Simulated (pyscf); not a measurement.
# Multi-bond step: H₃Si–SiH₂–GeH₃ + HF + H₂O → F–SiH(SiH₃)–GeH₃ + H₂ + H₂O

Gas phase, singlet surface, charge 0. Bonds broken: Si2–H4, H12–F13, H14–O15. Bonds formed: Si2–F13, H4–H14, H12–O15. Structures and frequencies: ωB97X-D3(BJ)/def2-SVP in PySCF.

Transition state (Å):

```xyz
16

Si     1.1212     2.7129    -0.7667
Si    -0.5311     1.0812    -0.5318
Ge    -2.3166     1.3946     0.9871
H     -0.4659    -0.5317    -0.9685
H      2.4010     2.0572    -1.1738
H      1.3531     3.4238     0.5248
H      0.7568     3.7184    -1.8108
H     -1.2359     1.1458    -1.8773
H     -3.6246     1.9330     0.3860
H     -2.6485     0.0070     1.6021
H     -1.9056     2.2807     2.1730
H      0.1489    -0.9617     1.2362
F      0.4821     0.4874     0.9043
H     -0.4821    -1.1581    -0.1868
O     -0.3424    -1.7711     0.8800
H     -1.2094    -1.7534     1.3170
```

One imaginary mode, 917i cm⁻¹; descent along it reached the two sides named, in the forms told below.

```json
[
 {"bond": "Si2–H4", "change": "breaks", "reactant side (Å)": "1.499", "saddle": "1.672", "product side": "3.6"},
 {"bond": "H12–F13", "change": "breaks", "reactant side (Å)": "0.958", "saddle": "1.524", "product side": "1.926"},
 {"bond": "H14–O15", "change": "breaks", "reactant side (Å)": "0.967", "saddle": "1.238", "product side": "2.380"},
 {"bond": "Si2–F13", "change": "forms", "reactant side (Å)": "2.9", "saddle": "1.855", "product side": "1.661"},
 {"bond": "H4–H14", "change": "forms", "reactant side (Å)": "2.226", "saddle": "1.002", "product side": "0.761"},
 {"bond": "H12–O15", "change": "forms", "reactant side (Å)": "1.589", "saddle": "1.012", "product side": "0.968"}
]
```

Electronic energies relative to the separated reactants (kcal/mol):

```tsv
level	barrier	reaction energy	reverse barrier
ωB97X-D3(BJ)/def2-TZVP	20.6	-22.6	43.1
PBE/def2-TZVP	13.5	-21.7	35.2
r²SCAN/def2-TZVP	14.0	-23.9	37.9
B3LYP-D3(BJ)/def2-TZVP	18.1	-23.6	41.7
PBE0-D3(BJ)/def2-TZVP	16.9	-20.4	37.3
M06-2X/def2-TZVP	20.7	-24.1	44.7
ωB97M-D3(BJ)/def2-TZVP	19.6	-22.4	41.9
HF/def2-TZVP	47.6	-21.8	69.4
```

With ωB97M-D3(BJ)/def2-TZVP energies and thermal terms (ideal gas, 1 atm, RRHO with modes under 100 cm⁻¹ raised to 100, one conformer, R ln 2 for chiral ones without a mode under 150 cm⁻¹), in kcal/mol:

| T (K) | ΔH‡ | ΔG‡ | ΔH | ΔG |
|---|---|---|---|---|
| 298 | 20.0 | 41.2 | -24.6 | -23.1 |
| 600 | 19.9 | 62.9 | -24.0 | -21.9 |
| 900 | 21.0 | 84.2 | -23.6 | -20.9 |
| 1200 | 22.5 | 105.1 | -23.3 | -20.0 |

On the reactant side the descent ends in a bound adduct, 14.5 kcal/mol under the separated species and 35.0 kcal/mol under the saddle at ωB97X-D3(BJ)/def2-TZVP. On the product side the descent ends in a complex (not fully relaxed), 6.0 kcal/mol under the separated species and 49.1 kcal/mol under the saddle at ωB97X-D3(BJ)/def2-TZVP. One saddle was located; it need not be the lowest between these sides. Elements up to Kr have no core potential and no relativistic terms here.
